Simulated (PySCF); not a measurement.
Gas-phase reaction: TiO₂ + 4 H + O₂ → Ti(OH)₄

Computed with PySCF (xtb for GFN2) and rigid-rotor harmonic-oscillator thermochemistry at 1 bar. † marks an energy on the PBE0/def2-TZVP geometry and frequencies; other levels use their own. MP2 and CCSD(T) freeze the core. 6-31G* has spherical d functions here. Open shells (unrestricted): H (multiplicity 2), O₂ (multiplicity 3); the rest are closed-shell singlets. GFN2 has no spin-polarisation term. B3LYP is the form with VWN-RPA correlation. Ti(OH)₄: computed as isolated molecules; such fragments, hydroxides, amides, oligomers or adducts are transient or little studied in the gas. MP2 isn't extrapolated to the basis-set limit; its ΔH°(298 K) is -1642.2 kJ in def2-SVP and -1725.2 kJ in def2-TZVPP. CCSD(T) isn't extrapolated to the basis-set limit. The harmonic model lacks anharmonicity and excited electronic states, which grow with temperature; levels with a mode under 35 cm⁻¹ are left out. Warning, large T1 diagnostic: Ti(OH)₄, TiO₂ (CCSD(T)/def2-SVP†).

```
level               ΔE electronic, kJ  ΔH°(298 K), kJ  ΔS°(298 K), J/K  ΔG°(2500 K), kJ
------------------  -----------------  --------------  ---------------  ---------------
B3LYP/6-31G*                    -1844           -1754             -560             -340
CCSD(T)/def2-SVP†               -1833           -1740             -555             -342
GFN2-xTB                        -2446           -2364             -530            -1038
HF/6-31G*                       -1703           -1608             -548             -227
HF/def2-TZVP†                   -1772           -1679             -555             -280
M06-2X/def2-TZVP†               -1977           -1884             -555             -485
MP2/def2-TZVPP†                 -1817           -1725             -555             -326
PBE0/def2-QZVP†                 -1890           -1798             -555             -399
r2SCAN/def2-TZVP†               -1881           -1788             -555             -390
ωB97M-V/def2-TZVP†              -1933           -1840             -555             -442
```
ΔH° is lowest at GFN2-xTB and highest at HF/6-31G*. No reference value is set beside these.
